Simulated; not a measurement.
# P on Cu(110): change of the work function, part 3 of 4

How does P on the hollow site change the work function of Cu(110) as the layer fills?

Plane-wave DFT, PBE, built-in PAW.

So far, work function, upper face (eV): step 2 (the clean slab) 4.43; step 3 (37 atoms, coverage 0.111 ML, cell 3x3) 4.64.

### 4. The covered slab, k-mesh 6×6×1, coverage 0.25 ML

System of this step: Cu16P (P/Cu(110)). The cell holds 17 atoms: 16 Cu and 1 P. Cell: a = 7.220 Å, b = 5.105 Å, c = 22.878 Å, α = 90.0°, β = 90.0°, γ = 90.0°. Vacuum lies along c.

Another coverage, to see how the dipoles act on each other as their distance changes.

input.yaml reads:

```yaml
crystal:
  lattice:
    - [7.22, 0.0, 0.0]
    - [0.0, 5.1053109602, 0.0]
    - [0.0, 0.0, 22.8780594899]
  atoms:
    - { symbol: Cu, position: [0.25, 0.25, 0.3933900077] }
    - { symbol: Cu, position: [0.0, 0.0, 0.4491782944] }
    - { symbol: Cu, position: [0.25, 0.25, 0.5082902979] }
    - { symbol: Cu, position: [0.0, 0.0, 0.5592712463] }
    - { symbol: Cu, position: [0.25, 0.75, 0.3933900077] }
    - { symbol: Cu, position: [0.0, 0.5, 0.4491782944] }
    - { symbol: Cu, position: [0.25, 0.75, 0.5082902979] }
    - { symbol: Cu, position: [0.0, 0.5, 0.5592712463] }
    - { symbol: Cu, position: [0.75, 0.25, 0.3933900077] }
    - { symbol: Cu, position: [0.5, 0.0, 0.4491782944] }
    - { symbol: Cu, position: [0.75, 0.25, 0.5082902979] }
    - { symbol: Cu, position: [0.5, 0.0, 0.5592712463] }
    - { symbol: Cu, position: [0.75, 0.75, 0.3933900077] }
    - { symbol: Cu, position: [0.5, 0.5, 0.4491782944] }
    - { symbol: Cu, position: [0.75, 0.75, 0.5082902979] }
    - { symbol: Cu, position: [0.5, 0.5, 0.5592712463] }
    - { symbol: P, position: [0.25, 0.25, 0.6066099923] }
kpoints:
  mp_grid: { grid: [6, 6, 1] }
hamiltonian:
  xc: pbe
scf:
  occupations: { method: fermi_dirac, width: 0.1 }
  convergence: { dr2_threshold: 1.0e-08 }
efield:
  axis: 3
  dipole_correction: true
  ramp_position: 0.97
  ramp_width: 0.06
relax:
  f_tol: 0.02
  max_steps: 60
  constraints: [{ sites: [0, 1, 4, 5, 8, 9, 12, 13] }]
output:
  dos: { projected: true, e_range: [-8, 4] }
  write_potential: true
  write_density: true
  volumetric_format: npy
  elf: true
```

Command:

```console
$ dft run input.yaml --threads 4 --pin off --max-ram 16384MiB --backend cpu --events-out ev --progress --plain --runs-dir out
```

Numbers of over 12 decimals in the logs are rounded to 6 here.

What it wrote:

```text
[...]
Crystal: 17 atoms, lattice volume = 843.293 Å³
Basis set: ecut = 420 eV, 16465 PW (Γ), exchange–correlation on 100×72×320 points (8 copies of the dense FFT grid, shifted against one another)
Bands: 186, of which v1, the nominal top of the filled ones, is band 155 counted from 1 (154 counted from 0)
Symmetry: 4 space group operations
[...]
k-points: 16 of 36
[...]
SCF iter   1: F=—  HF=-106752.040559 eV  |F-HF|=—  |Δ(HF+E_count)|=         —  Δρ=2.34e-3  dr2=1.75e-1  ethr=1.77e-3  p=-0.144 e·Å  D=-3.08e-2 V/Å  ΔV_dip=0.70 eV  dr2_dipole=1.50e-2  V_vac-E_F(+/−)=4.98/4.27 eV  ⟨swp⟩=10.6  Hψ=15371  notcnv=0  defer=123
[...]
SCF iter  13: F=-106752.043270 eV  HF=-106752.043270 eV  |F-HF|=3.91e-8  |Δ(HF+E_count)|=   1.87e-7  Δρ=1.07e-6  dr2=9.26e-9  ethr=3.24e-12  p=-0.120 e·Å  D=-2.57e-2 V/Å  ΔV_dip=0.59 eV  dr2_dipole=8.60e-10  V_vac-E_F(+/−)=4.99/4.40 eV  ⟨swp⟩=17.7  Hψ=24266  notcnv=0
SCF 1 converged in 13 iterations: F = -106752.043270 eV  dr2 = 9.26e-9
[...]
relax step   1: F+E_penalty+E_count = -106752.04326967 eV  Δ(F+E_penalty+E_count) = +0.000e0 eV  max|allowed force component| = 9.692e-1 eV/Å  Δτ_max = 0.0000 Å  (13 SCF iters, accepted)
[...]
SCF iter  11: F=-106752.135153 eV  HF=-106752.135153 eV  |F-HF|=2.93e-8  |Δ(HF+E_count)|=   5.78e-8  Δρ=6.10e-7  dr2=3.20e-9  ethr=3.24e-12  p=-0.119 e·Å  D=-2.56e-2 V/Å  ΔV_dip=0.59 eV  dr2_dipole=5.40e-12  V_vac-E_F(+/−)=4.97/4.38 eV  ⟨swp⟩=14.1  Hψ=21574  notcnv=0
SCF 2 converged in 11 iterations: F = -106752.135153 eV  dr2 = 3.20e-9
relax step   2: F+E_penalty+E_count = -106752.13515304 eV  Δ(F+E_penalty+E_count) = -9.188e-2 eV  max|allowed force component| = 7.811e-1 eV/Å  Δτ_max = 0.0504 Å  (11 SCF iters, accepted)
SCF iter   1: F=—  HF=-106752.324552 eV  |F-HF|=—  |Δ(HF+E_count)|=         —  Δρ=6.90e-3  dr2=2.23e-1  ethr=5.74e-4  p=-0.119 e·Å  D=-2.56e-2 V/Å  ΔV_dip=0.59 eV  dr2_dipole=1.31e-3  V_vac-E_F(+/−)=4.93/4.34 eV  ⟨swp⟩=6.4  Hψ=9827  notcnv=0  defer=253
[...]
SCF iter  14: F=-106752.234067 eV  HF=-106752.234067 eV  |F-HF|=5.14e-8  |Δ(HF+E_count)|=   1.89e-8  Δρ=6.08e-7  dr2=3.52e-9  ethr=3.24e-12  p=-0.123 e·Å  D=-2.65e-2 V/Å  ΔV_dip=0.61 eV  dr2_dipole=1.25e-10  V_vac-E_F(+/−)=4.89/4.29 eV  ⟨swp⟩=12.9  Hψ=22360  notcnv=0
SCF 3 converged in 14 iterations: F = -106752.234067 eV  dr2 = 3.52e-9
[...]
relax step   3: F+E_penalty+E_count = -106752.23406668 eV  Δ(F+E_penalty+E_count) = -9.891e-2 eV  max|allowed force component| = 3.748e-1 eV/Å  Δτ_max = 0.1969 Å  (14 SCF iters, accepted)
[...]
relax step   4: F+E_penalty+E_count = -106752.24770809 eV  Δ(F+E_penalty+E_count) = -1.364e-2 eV  max|allowed force component| = 3.596e-2 eV/Å  Δτ_max = 0.0585 Å  (11 SCF iters, accepted)
SCF iter   1: F=—  HF=-106752.248582 eV  |F-HF|=—  |Δ(HF+E_count)|=         —  Δρ=3.22e-4  dr2=4.11e-4  ethr=1.71e-6  p=-0.121 e·Å  D=-2.60e-2 V/Å  ΔV_dip=0.60 eV  dr2_dipole=3.53e-6  V_vac-E_F(+/−)=4.91/4.32 eV  ⟨swp⟩=2.8  Hψ=5330  notcnv=0  defer=262
[...]
SCF iter   9: F=-106752.248083 eV  HF=-106752.248083 eV  |F-HF|=2.34e-8  |Δ(HF+E_count)|=   8.10e-8  Δρ=4.09e-7  dr2=1.93e-9  ethr=3.24e-12  p=-0.121 e·Å  D=-2.60e-2 V/Å  ΔV_dip=0.60 eV  dr2_dipole=3.34e-12  V_vac-E_F(+/−)=4.91/4.32 eV  ⟨swp⟩=11.5  Hψ=19545  notcnv=0
SCF 5 converged in 9 iterations: F = -106752.248083 eV  dr2 = 1.93e-9
relax step   5: F+E_penalty+E_count = -106752.24808311 eV  Δ(F+E_penalty+E_count) = -3.750e-4 eV  max|allowed force component| = 3.553e-3 eV/Å  Δτ_max = 0.0057 Å  (9 SCF iters, accepted)
[...]
SCF converged after 9 iterations
Free energy (F): -106752.248083 eV
[...]
Internal energy: -106751.998619 eV  (E = F + TS)
E sigma→0 (E₀):  -106752.123351 eV
Entropy (-TS):   -0.249465 eV (-14.674 meV/atom)
Fermi energy:    0.469724 eV
Dipole field:    D = -0.026013 V/Å  (p = -0.121230 e·Å, saw-weighted, corrected)
Work function:   Φ+ = 4.9138 eV   Φ− = 4.3186 eV
[...]
--- Forces (eV/Å), atoms counted from 1 ---
  atom   1  Cu     0.00000000     0.00000000     0.16292322
  atom   2  Cu    -0.27255937    -0.14844769    -0.35430942
  atom   3  Cu     0.00000000     0.00000000     0.00217447
  atom   4  Cu    -0.00028696     0.00013903     0.00155768
  atom   5  Cu     0.00000000     0.00000000     0.39063087
  atom   6  Cu    -0.27255937     0.14844769    -0.35430942
  atom   7  Cu     0.00000000     0.00000000    -0.00256730
  atom   8  Cu    -0.00028696    -0.00013903     0.00155768
  atom   9  Cu     0.00000000     0.00000000     0.48652851
  atom  10  Cu     0.27255937    -0.14844769    -0.35430942
  atom  11  Cu     0.00000000     0.00000000     0.00039591
  atom  12  Cu     0.00028696     0.00013903     0.00155768
  atom  13  Cu     0.00000000     0.00000000     0.37519802
  atom  14  Cu     0.27255937     0.14844769    -0.35430942
  atom  15  Cu     0.00000000     0.00000000    -0.00072147
  atom  16  Cu     0.00028696    -0.00013903     0.00155768
  atom  17  P      0.00000000     0.00000000    -0.00355293
  max |Σ_I F_I| component: 2.33e-6 eV/Å
--- Band table (eV; the first three rows and the last of 16) ---
  k-point 0: bands = [... 151 lower, -0.2384, -0.1476, 0.3285, 0.4279, 0.6020, 1.0915, 1.2611, 1.5392, ... 27 higher]
  k-point 1: bands = [... 151 lower, -0.4988, -0.4255, 0.1330, 0.2313, 0.4437, 0.9788, 1.3751, 1.7640, ... 27 higher]
  k-point 2: bands = [... 151 lower, -0.4585, -0.4576, -0.0020, 0.2178, 0.4495, 0.9884, 1.1594, 2.0507, ... 27 higher]
  k-point 15: bands = [... 151 lower, -0.5612, -0.5273, 0.4179, 0.6058, 1.4642, 1.7555, 2.0464, 2.1618, ... 27 higher]
--- Relaxed structure (5 steps of the walk, 5 accepted, 0 SCFs on fresh bases) ---
  F+E_penalty+E_count = -106752.24808311 eV   max|allowed force component| = 3.553e-3 eV/Å
  atoms:
    - { symbol: Cu, position: [0.25, 0.25, 0.393390] }
    - { symbol: Cu, position: [0.0, 0.0, 0.4491782944] }
    - { symbol: Cu, position: [0.25, 0.25, 0.500040] }
    - { symbol: Cu, position: [0.00863946, 0.000606565, 0.561541] }
    - { symbol: Cu, position: [0.25, 0.750000, 0.393390] }
    - { symbol: Cu, position: [0.0, 0.5, 0.4491782944] }
    - { symbol: Cu, position: [0.25, 0.750000, 0.505461] }
    - { symbol: Cu, position: [0.00863946, 0.499393, 0.561541] }
    - { symbol: Cu, position: [0.750000, 0.25, 0.393390] }
    - { symbol: Cu, position: [0.5, 0.0, 0.4491782944] }
    - { symbol: Cu, position: [0.750000, 0.25, 0.508667] }
    - { symbol: Cu, position: [0.491361, 0.000606565, 0.561541] }
    - { symbol: Cu, position: [0.750000, 0.750000, 0.393390] }
    - { symbol: Cu, position: [0.5, 0.5, 0.4491782944] }
    - { symbol: Cu, position: [0.750000, 0.750000, 0.511622] }
    - { symbol: Cu, position: [0.491361, 0.499393, 0.561541] }
    - { symbol: P, position: [0.25, 0.25, 0.601258] }
```

The job ended after 8.7 min (4 threads of Arm Neoverse V1, shared host; peak memory 4.4 GiB; 34 min of CPU time).

The steps of the relaxation:

```
step  energy less that of the first step (eV)  largest force component (eV/Å)
   1                                   0.0000                          0.9692
   2                                  -0.0919                          0.7811
   3                                  -0.1908                          0.3748
   4                                  -0.2044                          0.0360
   5                                  -0.2048                          0.0036
```

The run keeps the 4 symmetry operations that it works with, so distortions that break them were not tested.

The atoms that moved most (Å):

```
atom      dx      dy      dz  length
 Cu3   0.000   0.000  -0.189   0.189
 P17   0.000   0.000  -0.122   0.122
 Cu4   0.062   0.003   0.052   0.081
 Cu8   0.062  -0.003   0.052   0.081
Cu16  -0.062  -0.003   0.052   0.081
Cu12  -0.062   0.003   0.052   0.081
Cu15   0.000   0.000   0.076   0.076
 Cu7   0.000   0.000  -0.065   0.065
```

The relaxed structure:

```xyz
17
Lattice="7.2200 0.0000 0.0000 0.0000 5.1053 0.0000 0.0000 0.0000 22.8781" Properties=species:S:1:pos:R:3
Cu    1.8050    1.2763    9.0000
Cu    0.0000    0.0000   10.2763
Cu    1.8050    1.2763   11.4399
Cu    0.0624    0.0031   12.8470
Cu    1.8050    3.8290    9.0000
Cu    0.0000    2.5527   10.2763
Cu    1.8050    3.8290   11.5640
Cu    0.0624    2.5496   12.8470
Cu    5.4150    1.2763    9.0000
Cu    3.6100    0.0000   10.2763
Cu    5.4150    1.2763   11.6373
Cu    3.5476    0.0031   12.8470
Cu    5.4150    3.8290    9.0000
Cu    3.6100    2.5527   10.2763
Cu    5.4150    3.8290   11.7049
Cu    3.5476    2.5496   12.8470
P     1.8050    1.2763   13.7556
```

This step gave:

| Property | Result |
| --- | --- |
| energy at zero smearing | -106752.1234 eV |
| work function, upper face | 4.914 eV |
| work function, lower face | 4.319 eV |
| dipole along the normal | -0.1212 e·Å |
| step between the vacuum levels | 0.5951 eV |

The density of states has structure finer than the step of the table below, so its rows give means over 0.25 eV, whole bins alone (the curve runs from -8 to 1.98 eV). Peaks (eV: height): -2.950: 96.1, -2.710: 86.5, -2.650: 68.0, -2.290: 86.1, -2.110: 75.9, -1.830: 98.8, -1.710: 102.

Density of states against energy, zero at the Fermi level; means over each step:

energy (eV), density of states (states/eV a cell) and a bar:
```
    -7.75          2 
    -7.50          2 
    -7.25          2 
    -7.00          2 
    -6.75          2 
    -6.50          2 
    -6.25          2 
    -6.00          2 
    -5.75          4 #
    -5.50          5 #
    -5.25          7 ##
    -5.00         11 ###
    -4.75         10 ###
    -4.50         17 #####
    -4.25         19 ######
    -4.00         28 #########
    -3.75         31 ##########
    -3.50         38 ############
    -3.25         41 #############
    -3.00         65 ######################
    -2.75         59 ####################
    -2.50         53 #################
    -2.25         68 #######################
    -2.00         62 #####################
    -1.75         89 ##############################
    -1.50         56 ###################
    -1.25         10 ###
    -1.00          8 ##
    -0.75          7 ##
    -0.50          3 #
    -0.25          8 ##
     0.00          8 ##
     0.25          5 #
     0.50          6 #
     0.75          5 #
     1.00          6 ##
     1.25          4 #
     1.50          6 ##
     1.75          5 #
```

Projected DOS per atom over height of the atomic layer and energy from the Fermi level. Layers: Cu4 Cu4 Cu4 Cu4 P from below.

Ten even steps from '_' (0.03 states/eV) to '@' (6.10 states/eV), each cell a mean:
```
__________
__________
__________
__________
________..
________..
________..
**==::::..
@@++**##__
**++++##..
++**++##__
--++====__
..==----..
__::--....
__..::__..
____..__..
__________
__________
__________
__________
__________
__________
```
Columns: height of the atomic layer (Å) from 9 to 13.8 (not evenly spaced); rows upwards: energy from the Fermi level (eV) from -7.96 to 1.95.

Electrostatic potential energy in the ca plane at fractional y = 0.250, with atoms of Cu and P within 0.2 Å of it. With pseudopotentials it is smooth inside the atoms' cores, unlike the true potential.

Ten even steps from '0' (-50 eV) to '9' (5 eV), each cell a mean:
```
99999999999999999999999999999999999999999999
99999999999999999999999999999999999999999999
99999999865589987557999999999999999999999999
99999999620058973003899999999999999999999999
99999999500038961002799999999999999999999999
99999999720158973004899999999999999999999999
99999999865589987557999999999999999999999999
99999999998999999889999999999999999999999999
99999999999999999999999999999999999999999999
99999999999999999999989999999999999999999999
99999999999999999999999999999999999999999999
99999999987889988789988778999999999999999999
99999999742368863237874126899999999999999999
99999999610038840005850003899999999999999999
99999999610038840005850003899999999999999999
99999999742368863137874126899999999999999999
99999999987889988789988778999999999999999999
99999999999999999999999999999999999999999999
99999999999999899999989999999999999999999999
```
Columns run along c (16.0 Å, from fractional 0.23 to 0.93 of the cell; values clipped at the 3rd and 97th percentile), rows up along a (7.2 Å). Atoms in or near the plane, at fractional coordinates: Cu at (0.39, 0.25), Cu at (0.50, 0.25), Cu at (0.39, 0.75), Cu at (0.51, 0.75), P at (0.60, 0.25).

ELF in the ca plane at fractional y = 0.250, with atoms of Cu and P within 0.2 Å of it. It is the smooth field of the valence electrons, not physical close to the nuclei.

Ten even steps from '0' (0.00) to '9' (0.90), each cell a mean:
```
00000001122332222222222221100000000000000000
00000001111223222122222211000000000000000000
00000011112222221221222110000000000000000000
00000011135422212552122100000000000000000000
00000011249721213883122100000000000000000000
00000011135422212542122100000000000000000000
00000011112222221222222110000000000000000000
00000001111223222122222211000000000000000000
00000001122332222222222221100000000000000000
00000001122322222222222333210000000000000000
00000001112232222222234566531000000000000000
00000001111223322112357888863100000000000000
00000001123222222322477679985310000000000000
00000001148622225842473029996310000000000000
00000001148622225842473029996310000000000000
00000001123222212322477679985310000000000000
00000001111123321112357888863100000000000000
00000001112232222222234566531000000000000000
00000001122322222222222333210000000000000000
```
Columns run along c (16.0 Å, from fractional 0.23 to 0.93 of the cell), rows up along a (7.2 Å). Atoms in or near the plane, at fractional coordinates: Cu at (0.39, 0.25), Cu at (0.50, 0.25), Cu at (0.39, 0.75), Cu at (0.51, 0.75), P at (0.60, 0.25).

Valence density in the ca plane at fractional y = 0.250, with atoms of Cu and P within 0.2 Å of it. It is the smooth field of the valence electrons, not physical close to the nuclei.

Values in e/Å³, 10 rows by 16 columns, each cell a mean:
```
 0  0  0  0  0  0  0  0  0  0  0  0  0  0  0  0
 0  0  0  3  2  0  5  0  0  0  0  0  0  0  0  0
 0  0  0 17  9  1 24  1  0  0  0  0  0  0  0  0
 0  0  0  1  1  0  1  0  0  0  0  0  0  0  0  0
 0  0  0  0  0  0  0  0  0  0  0  0  0  0  0  0
 0  0  0  0  0  0  0  0  0  0  0  0  0  0  0  0
 0  0  0  3  2  1  4  0  1  0  0  0  0  0  0  0
 0  0  0 17  9  3 23  1  0  0  0  0  0  0  0  0
 0  0  0  1  1  0  2  0  1  0  0  0  0  0  0  0
 0  0  0  0  0  0  0  0  0  0  0  0  0  0  0  0
```
Columns run along c (16.0 Å, from fractional 0.23 to 0.93 of the cell), rows up along a (7.2 Å). Atoms in or near the plane, at fractional coordinates: Cu at (0.39, 0.25), Cu at (0.50, 0.25), Cu at (0.39, 0.75), Cu at (0.51, 0.75), P at (0.60, 0.25).

The relaxation took 5 steps and lowered the energy by 0.20 eV; the largest force on the free atoms ends at 0.0036 eV/Å.

By hand: a sheet of dipoles makes a step −p/(ε₀A) in the electron's potential. With e/ε₀ = 180.95 V·Å, p = -0.1212 e·Å and A = 36.86 Å², that is −180.95 × (-0.1212) / 36.86 = +0.595 eV, and the two vacuum levels of the run differ by +0.595 eV.

The covered face has 4.91 eV, +0.48 eV against the clean one; the bare back face has moved by -0.11 eV, a measure of how thin the slab is.

### 5. Adsorbate added, k-mesh 6×6×1, coverage 0.5 ML

System of this step: Cu8P (P/Cu(110)). The cell holds 18 atoms: 16 Cu and 2 P. Cell: a = 7.220 Å, b = 5.105 Å, c = 22.878 Å, α = 90.0°, β = 90.0°, γ = 90.0°. Vacuum lies along c.

Another coverage, to see how the dipoles act on each other as their distance changes.

Edit input.yaml of step 4 so:

```diff
@@ -23,2 +23,3 @@
     - { symbol: P, position: [0.25, 0.25, 0.6066099923] }
+    - { symbol: P, position: [0.75, 0.25, 0.6066099923] }
 kpoints:
```

What it wrote:

```text
[...]
Crystal: 18 atoms, lattice volume = 843.293 Å³
Basis set: ecut = 420 eV, 16465 PW (Γ), exchange–correlation on 100×72×320 points (8 copies of the dense FFT grid, shifted against one another)
Bands: 189, of which v1, the nominal top of the filled ones, is band 157 counted from 1 (156 counted from 0)
Symmetry: 8 space group operations
[...]
- { symbol: Cu, position: [0, 0.498572, 0.564310] }
[...]
- { symbol: Cu, position: [0.750000, 0.750000, 0.393390] }
    - { symbol: Cu, position: [0.5, 0.5, 0.4491782944] }
    - { symbol: Cu, position: [0.750000, 0.750000, 0.509832] }
    - { symbol: Cu, position: [0.5, 0.498572, 0.564310] }
    - { symbol: P, position: [0.25, 0.25, 0.602201] }
    - { symbol: P, position: [0.750000, 0.25, 0.602201] }
[key lines of the parts left out:]
SCF converged after 11 iterations
Free energy (F): -107508.432850 eV
Fermi energy:    0.622789 eV
Dipole field:    D = -0.038144 V/Å  (p = -0.177762 e·Å, saw-weighted, corrected)
Work function:   Φ+ = 5.2016 eV   Φ− = 4.3290 eV
```

The job ended after 8.7 min (4 threads; peak memory 4.5 GiB; 34 min of CPU time).

The steps of the relaxation:

```
step  energy less that of the first step (eV)  largest force component (eV/Å)
   1                                   0.0000                          0.9910
   2                                  -0.1507                          0.7537
   3                                  -0.3215                          0.1202
   4                                  -0.3253                          0.1312
   5                                  -0.3303                          0.0115
```

The run keeps the 8 symmetry operations that it works with, so distortions that break them were not tested.

The atoms that moved most (Å):

```
atom     dx      dy      dz  length
 Cu3  0.000   0.000  -0.147   0.147
Cu11  0.000   0.000  -0.147   0.147
Cu12  0.000   0.007   0.115   0.116
 Cu4  0.000   0.007   0.115   0.116
 Cu8  0.000  -0.007   0.115   0.116
Cu16  0.000  -0.007   0.115   0.116
 P18  0.000   0.000  -0.101   0.101
 P17  0.000   0.000  -0.101   0.101
```

The relaxed structure:

```cif
data_structure
_symmetry_space_group_name_H-M 'P 1'
_symmetry_Int_Tables_number 1
_cell_length_a 7.2200
_cell_length_b 5.1053
_cell_length_c 22.8781
_cell_angle_alpha 90.000
_cell_angle_beta 90.000
_cell_angle_gamma 90.000
_cell_volume 843.29
loop_
_atom_site_label
_atom_site_type_symbol
_atom_site_fract_x
_atom_site_fract_y
_atom_site_fract_z
_atom_site_occupancy
Cu1 Cu 0.25000 0.25000 0.39339 1
Cu2 Cu 0.00000 0.00000 0.44918 1
Cu3 Cu 0.25000 0.25000 0.50184 1
Cu4 Cu 0.00000 0.00143 0.56431 1
Cu5 Cu 0.25000 0.75000 0.39339 1
Cu6 Cu 0.00000 0.50000 0.44918 1
Cu7 Cu 0.25000 0.75000 0.50983 1
Cu8 Cu 0.00000 0.49857 0.56431 1
Cu9 Cu 0.75000 0.25000 0.39339 1
Cu10 Cu 0.50000 0.00000 0.44918 1
Cu11 Cu 0.75000 0.25000 0.50184 1
Cu12 Cu 0.50000 0.00143 0.56431 1
Cu13 Cu 0.75000 0.75000 0.39339 1
Cu14 Cu 0.50000 0.50000 0.44918 1
Cu15 Cu 0.75000 0.75000 0.50983 1
Cu16 Cu 0.50000 0.49857 0.56431 1
P17 P 0.25000 0.25000 0.60220 1
P18 P 0.75000 0.25000 0.60220 1
```

The relaxation took 5 steps and lowered the energy by 0.33 eV; the largest force on the free atoms ends at 0.012 eV/Å.

The covered face has 5.20 eV, +0.77 eV against the clean one; the bare back face has moved by -0.10 eV, a measure of how thin the slab is.

(Part 3 of 4 ends here.)

[Logs are printed without paths, hosts, clocks, repeated set-up lines and the standing remarks that a program may print on its own settings, such as how far it seeks lower states.]

[Hosts, paths, dates, database ids (printed as entryN), source tags and the programs' standing remarks are cut or masked in the printed files.]

[Maps of the electrostatic potential energy from the program leave out the sawtooth potential of an applied field or a dipole correction, so their vacuum need not be flat; planar profiles and work functions include it.]
